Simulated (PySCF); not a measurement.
Computed with PBE-D3(BJ)/def2-TZVP // TPSSh-D3(BJ)/def2-TZVP (PySCF). Gas-phase values, no solvent. One relaxed conformer stands for a flexible species; it need not be the lowest. Excitations are Tamm–Dancoff values on a coarser integration grid. The basis has no diffuse functions, so Rydberg states are missing or too high.

Reference species (SMILES): `[OH+]=C` (charge +1, multiplicity 1).

```json
{
  "T1 excitation (TDA)": "4.99 eV",
  "S1 oscillator strength": "0.001",
  "HOMO": "-16.86 eV"
}
```

Changed species: `[H]/[O+]=C\C(C)=O` (O–C–C–O torsion 0°) (X = acetyl, proton added; the reference has X = H, proton added).

Task: Predict the effect on the T1 excitation (TDA), S1 oscillator strength and HOMO.

Result: the T1 excitation (TDA) falls by 3.10 eV, to 1.89 eV; the S1 oscillator strength is nearly the same; the HOMO rises by 3.67 eV, to -13.19 eV.
